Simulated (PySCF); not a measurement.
Gas-phase reaction: 2 SiH2F + 2 Si → SiHF2 + 3 SiH

Energies from PySCF, thermal terms from the rigid-rotor harmonic-oscillator model, ideal gas at 1 bar. † marks an energy on the PBE0/def2-TZVP geometry and frequencies. MP2 and CCSD(T) freeze the core. Open shells (unrestricted): SiH2F (multiplicity 2), Si (multiplicity 3, electronic degeneracy 9), SiHF2 (multiplicity 2), SiH (multiplicity 2, electronic degeneracy 4). Spin-orbit splitting is ignored; it lowers the true energy and changes the entropy of Si, SiH. B3LYP is the form with VWN-RPA correlation. SiH2F, SiHF2: computed as isolated molecules; such fragments, hydroxides, amides, oligomers or adducts are transient or little studied in the gas. MP2 isn't extrapolated to the basis-set limit; its ΔH°(298 K) is 26.5 kJ in def2-SVP and 21.2 kJ in def2-TZVPP. CCSD(T) isn't extrapolated to the basis-set limit; its ΔH°(298 K) is 2.2 kJ in def2-SVP and -11.2 kJ in def2-TZVPP. The harmonic model lacks anharmonicity and excited electronic states, which grow with temperature; levels with a mode under 35 cm⁻¹ are left out. Warning, large T1 diagnostic: SiH (CCSD(T)/def2-TZVPP†).

ΔH° and ΔS° at 298 K: B3LYP/def2-TZVP† -25 kJ, 30 J/K; CCSD(T)/def2-SVP† 2 kJ, 30 J/K; CCSD(T)/def2-TZVPP† -11 kJ, 30 J/K; MP2/def2-SVP† 27 kJ, 30 J/K; MP2/def2-TZVPP† 21 kJ, 30 J/K.

With the heat capacities included, give log10 K (1 bar) at 500, 1600, 1800, 2000, 2500 K from B3LYP/def2-TZVP†, CCSD(T)/def2-SVP†, CCSD(T)/def2-TZVPP†, MP2/def2-SVP†, MP2/def2-TZVPP†.


| T (K) | B3LYP/def2-TZVP† | CCSD(T)/def2-SVP† | CCSD(T)/def2-TZVPP† | MP2/def2-SVP† | MP2/def2-TZVPP† |
|---|---|---|---|---|---|
| 500 | 4.2 | 1.4 | 2.8 | -1.2 | -0.6 |
| 1600 | 2.3 | 1.5 | 1.9 | 0.7 | 0.8 |
| 1800 | 2.2 | 1.4 | 1.8 | 0.7 | 0.9 |
| 2000 | 2.1 | 1.4 | 1.8 | 0.8 | 0.9 |
| 2500 | 1.9 | 1.4 | 1.6 | 0.9 | 1.0 |
